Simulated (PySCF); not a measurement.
Gas-phase reaction: 2 CuH + 2 N = Cu2 + N2H2

Energies from PySCF (xtb for GFN2), thermal terms from the rigid-rotor harmonic-oscillator model, ideal gas at 1 bar. † marks an energy on the PBE0/def2-TZVP geometry and frequencies; other levels use their own. 6-31G* has spherical d functions here. Open shells (unrestricted): N (multiplicity 4); the rest are closed-shell singlets. GFN2 has no spin-polarisation term. B3LYP is the form with VWN-RPA correlation. Cu: all electrons, no relativistic terms. The harmonic model lacks anharmonicity and excited electronic states, which grow with temperature; levels with a mode under 35 cm⁻¹ are left out.

```json
[
 {"level": "B3LYP/6-31G*", "ΔE electronic, kJ": "-906", "ΔH°(298 K), kJ": "-865", "ΔS°(298 K), J/K": "-243", "ΔG°(2000 K), kJ": "-339"},
 {"level": "B3LYP/def2-TZVP†", "ΔE electronic, kJ": "-912", "ΔH°(298 K), kJ": "-867", "ΔS°(298 K), J/K": "-239", "ΔG°(2000 K), kJ": "-348"},
 {"level": "BLYP/def2-TZVP†", "ΔE electronic, kJ": "-943", "ΔH°(298 K), kJ": "-899", "ΔS°(298 K), J/K": "-239", "ΔG°(2000 K), kJ": "-379"},
 {"level": "GFN2-xTB", "ΔE electronic, kJ": "-1400", "ΔH°(298 K), kJ": "-1358", "ΔS°(298 K), J/K": "-239", "ΔG°(2000 K), kJ": "-840"},
 {"level": "PBE/def2-TZVP†", "ΔE electronic, kJ": "-981", "ΔH°(298 K), kJ": "-937", "ΔS°(298 K), J/K": "-239", "ΔG°(2000 K), kJ": "-417"},
 {"level": "PBE0/def2-SVP†", "ΔE electronic, kJ": "-917", "ΔH°(298 K), kJ": "-873", "ΔS°(298 K), J/K": "-239", "ΔG°(2000 K), kJ": "-353"},
 {"level": "PBE0/def2-TZVP", "ΔE electronic, kJ": "-913", "ΔH°(298 K), kJ": "-869", "ΔS°(298 K), J/K": "-239", "ΔG°(2000 K), kJ": "-349"},
 {"level": "ωB97M-V/def2-TZVP†", "ΔE electronic, kJ": "-900", "ΔH°(298 K), kJ": "-855", "ΔS°(298 K), J/K": "-239", "ΔG°(2000 K), kJ": "-336"},
 {"level": "ωB97X-V/def2-TZVP†", "ΔE electronic, kJ": "-904", "ΔH°(298 K), kJ": "-859", "ΔS°(298 K), J/K": "-239", "ΔG°(2000 K), kJ": "-340"}
]
```
ΔH° is lowest at GFN2-xTB and highest at ωB97M-V/def2-TZVP†. No reference value is set beside these.
